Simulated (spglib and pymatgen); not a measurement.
Simulated powder pattern, Cu Kα1, λ = 1.54056 Å (kinematic, ideal powder, no thermal factors, no anomalous dispersion; the 14 strongest lines at most, above 1 %, up to 2θ = 90°):

```
2θ (°)  I/Imax (%)
------  ----------
31.04           36
31.07           88
37.01           55
37.11          100
40.90           77
40.97           29
45.20           25
45.35           18
51.04           22
56.33           15
64.70           14
64.77           26
66.76           23
88.66           16
```

### Question
Pick the candidate that matches the pattern.
A) NdSi2Rh3, Imma (No. 74), a = 7.1519 Å, b = 9.7089 Å, c = 5.5846 Å, α = β = γ = 90.00°
B) Eu(SiRh)2, I4/mmm (No. 139), a = b = 4.0975 Å, c = 10.2374 Å, α = β = γ = 90.00°
C) TbSi3Rh, I4mm (No. 107), a = b = 4.1586 Å, c = 9.7558 Å, α = β = γ = 90.00°
D) NdSi2Rh, Cmcm (No. 63), a = 4.2677 Å, b = 16.7351 Å, c = 4.2225 Å, α = β = γ = 90.00°

### Answer
A, NdSi2Rh3, Imma (No. 74), a = 7.1519 Å, b = 9.7089 Å, c = 5.5846 Å, α = β = γ = 90.00°

Other candidates: Eu(SiRh)2, DFT-relaxed, Materials Project mp-21383; NdSi2Rh, DFT-relaxed, Materials Project mp-1025495; TbSi3Rh, DFT-relaxed, Materials Project mp-1068827.

Structure: Materials Project mp-1103026, relaxed with DFT. (spglib and pymatgen; tolerance 0.01 Å.)
